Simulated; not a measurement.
Someone proposes this structure and relaxes it. [Al(Me)3]+ (intended: bonds 3 Al–C, 9 C–H), positions of Al1 and C2 exchanged.

```xyz
13

Al    -1.4009    -1.4198    -0.1546
C     -0.0080     0.0022     0.0039
H     -1.1353    -2.1802    -0.8964
H     -2.3739    -1.0209    -0.4616
H     -1.5584    -1.9575     0.7867
C     -0.1679     1.6914    -1.0487
H      0.6170     1.7824    -1.8069
H     -0.0843     2.5866    -0.4229
H     -1.1232     1.7637    -1.5797
C      1.5608    -0.2684     1.2087
H      1.9816     0.6788     1.5633
H      2.3803    -0.7982     0.7118
H      1.3121    -0.8601     2.0964
```
Charge +1, spin multiplicity 2.

Question: Where does a relaxation with B3LYP (VWN5)/def2-TZVP, unrestricted take it?

Answer: After 37 energy evaluations the energy has fallen by 1687.0 kJ/mol and it ends as a unit of C3H7Al + H2 held by a long Al1···H5 bond of 2.13 Å (total charge +1); an H2 unit (H4–H5 0.76 Å) sits side-on at Al1. Against the start: No longer counted as bonds: Al1–H4 (1.10 → 2.14 Å), Al1–H5 (1.10 → 2.13 Å). Newly counted as bonds: C2–C6 (2.00 → 1.49 Å), C2–C10 (2.00 → 1.50 Å), H4–H5 (1.76 → 0.76 Å). The end point (Cs): minimum.

Final geometry:
```xyz
13

Al    -0.6185    -1.6112    -0.1687
C      0.2664     0.0330     0.0968
H     -0.8751    -3.1403    -0.2093
H     -2.6122    -1.3508    -0.9064
H     -2.3852    -0.6279    -0.8493
C     -0.3062     1.3849    -0.1621
H      0.3174     1.9234    -0.8871
H     -0.2818     1.9847     0.7566
H     -1.3305     1.3897    -0.5358
C      1.6719    -0.0118     0.6126
H      2.3456     0.4927    -0.0915
H      2.0647    -1.0144     0.7902
H      1.7433     0.5480     1.5538
```

Another start of this set ends 138.0 kJ/mol lower at this level (the intended structure, bonds 3 Al–C, 9 C–H; Cs). At the end point <S²> = 0.75. Which piece holds the charge and spin is not read from the run. Bonds are judged by distance (1.2 times the sum of covalent radii, 1.32 for bridging hydrogen, 1.5 where pieces are held stiffly; atoms across a flat four-ring of two O, N, S or halogen bridges, and doubly bridged s-block atoms, are not joined).
